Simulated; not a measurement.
A set of related cells and their volume per atom.

Cell A: B (R-3m), 12 atoms in the cell, k-point mesh 8×8×8 on the run's own vectors.
```
CELL_PARAMETERS angstrom
     -2.44932     4.24234     0.00000
     -4.89863     0.00000     0.00000
     -2.44932     1.41411     4.18209
ATOMIC_POSITIONS crystal
  B  0.65407 0.01028 0.32537
  B  0.34593 0.98972 0.67463
  B  0.01028 0.01028 0.32537
  B  0.98972 0.98972 0.67463
  B  0.01028 0.65407 0.32537
  B  0.98972 0.34593 0.67463
  B  0.63062 0.22103 0.92732
  B  0.36938 0.77897 0.07268
  B  0.22103 0.22103 0.92732
  B  0.77897 0.77897 0.07268
  B  0.22103 0.63062 0.92732
  B  0.77897 0.36938 0.07268
```

Cell B: B (Pnnm), 28 atoms in the cell; this is a cell whose start was taken from, or built on, an entry of a structure database, and that this text hasn't matched to a measured one, k-point mesh 7×6×5 on the run's own vectors.
```
B
1.0
    5.04038     0.00000     0.00000
    0.00000     5.60821     0.00000
    0.00000     0.00000     6.92376
B
28
Direct
  0.65280   0.90736   0.29099
  0.34720   0.09264   0.70901
  0.34720   0.09264   0.29099
  0.65280   0.90736   0.70901
  0.15280   0.59264   0.20901
  0.84720   0.40736   0.79099
  0.84720   0.40736   0.20901
  0.15280   0.59264   0.79099
  0.14795   0.77125   0.00000
  0.85205   0.22875   0.00000
  0.64795   0.72875   0.50000
  0.35205   0.27125   0.50000
  0.83564   0.99189   0.50000
  0.16436   0.00811   0.50000
  0.33564   0.50811   0.00000
  0.66436   0.49189   0.00000
  0.33939   0.78108   0.37436
  0.66061   0.21892   0.62564
  0.66061   0.21892   0.37436
  0.33939   0.78108   0.62564
  0.83939   0.71892   0.12564
  0.16061   0.28108   0.87436
  0.16061   0.28108   0.12564
  0.83939   0.71892   0.87436
  0.17014   0.52069   0.50000
  0.82986   0.47931   0.50000
  0.67014   0.97931   0.00000
  0.32986   0.02069   0.00000
```

Cell C: B (P4₂/nnm), 50 atoms in the cell; this is a cell whose start was taken from, or built on, an entry of a structure database, and that this text hasn't matched to a measured one, k-point mesh 4×4×7 on the run's own vectors.
```yaml
crystal:
  lattice:
    - [8.84254, 0.00000, 0.00000]
    - [0.00000, 8.84254, 0.00000]
    - [0.00000, 0.00000, 4.94713]
  atoms:
    - { symbol: B, position: [0.32975, 0.08630, 0.40447] }
    - { symbol: B, position: [0.41370, 0.82975, 0.90447] }
    - { symbol: B, position: [0.67025, 0.91370, 0.40447] }
    - { symbol: B, position: [0.58630, 0.17025, 0.90447] }
    - { symbol: B, position: [0.32975, 0.91370, 0.59553] }
    - { symbol: B, position: [0.41370, 0.17025, 0.09553] }
    - { symbol: B, position: [0.67025, 0.08630, 0.59553] }
    - { symbol: B, position: [0.58630, 0.82975, 0.09553] }
    - { symbol: B, position: [0.17025, 0.41370, 0.09553] }
    - { symbol: B, position: [0.08630, 0.67025, 0.59553] }
    - { symbol: B, position: [0.82975, 0.58630, 0.09553] }
    - { symbol: B, position: [0.91370, 0.32975, 0.59553] }
    - { symbol: B, position: [0.17025, 0.58630, 0.90447] }
    - { symbol: B, position: [0.08630, 0.32975, 0.40447] }
    - { symbol: B, position: [0.82975, 0.41370, 0.90447] }
    - { symbol: B, position: [0.91370, 0.67025, 0.40447] }
    - { symbol: B, position: [0.22816, 0.08277, 0.08902] }
    - { symbol: B, position: [0.41723, 0.72816, 0.58902] }
    - { symbol: B, position: [0.77184, 0.91723, 0.08902] }
    - { symbol: B, position: [0.58277, 0.27184, 0.58902] }
    - { symbol: B, position: [0.22816, 0.91723, 0.91098] }
    - { symbol: B, position: [0.41723, 0.27184, 0.41098] }
    - { symbol: B, position: [0.77184, 0.08277, 0.91098] }
    - { symbol: B, position: [0.58277, 0.72816, 0.41098] }
    - { symbol: B, position: [0.27184, 0.41723, 0.41098] }
    - { symbol: B, position: [0.08277, 0.77184, 0.91098] }
    - { symbol: B, position: [0.72816, 0.58277, 0.41098] }
    - { symbol: B, position: [0.91723, 0.22816, 0.91098] }
    - { symbol: B, position: [0.27184, 0.58277, 0.58902] }
    - { symbol: B, position: [0.08277, 0.22816, 0.08902] }
    - { symbol: B, position: [0.72816, 0.41723, 0.58902] }
    - { symbol: B, position: [0.91723, 0.77184, 0.08902] }
    - { symbol: B, position: [0.12877, 0.12877, 0.39222] }
    - { symbol: B, position: [0.37123, 0.62877, 0.89222] }
    - { symbol: B, position: [0.87123, 0.87123, 0.39222] }
    - { symbol: B, position: [0.62877, 0.37123, 0.89222] }
    - { symbol: B, position: [0.12877, 0.87123, 0.60778] }
    - { symbol: B, position: [0.37123, 0.37123, 0.10778] }
    - { symbol: B, position: [0.87123, 0.12877, 0.60778] }
    - { symbol: B, position: [0.62877, 0.62877, 0.10778] }
    - { symbol: B, position: [0.24590, 0.24590, 0.57646] }
    - { symbol: B, position: [0.25410, 0.74590, 0.07646] }
    - { symbol: B, position: [0.75410, 0.75410, 0.57646] }
    - { symbol: B, position: [0.74590, 0.25410, 0.07646] }
    - { symbol: B, position: [0.24590, 0.75410, 0.42354] }
    - { symbol: B, position: [0.25410, 0.25410, 0.92354] }
    - { symbol: B, position: [0.75410, 0.24590, 0.42354] }
    - { symbol: B, position: [0.74590, 0.74590, 0.92354] }
    - { symbol: B, position: [0.00000, 0.00000, 0.50000] }
    - { symbol: B, position: [0.50000, 0.50000, 0.00000] }
```

Plane-wave PAW calculations with the program, its default PAW set. Each column's cells are at rest at that level. The structures are the rest points that the relaxations reached, not proven lowest. Larger cells are relaxed from a start prepared with the learned potential CHGNet, on a coarser mesh till forces fall under 0.03 eV/Å, which some starts already meet. The meshes named are those of the closing points.

Values (Å³):

| system | PBE | r2SCAN (own geometry) |
|---|---|---|
| A | 7.24 | 7.22 |
| B | 6.99 | 6.98 |
| C | 7.74 | 7.70 |

With PBE the value is lowest for B and highest for C. With r2SCAN (own geometry) the value is lowest for B and highest for C.
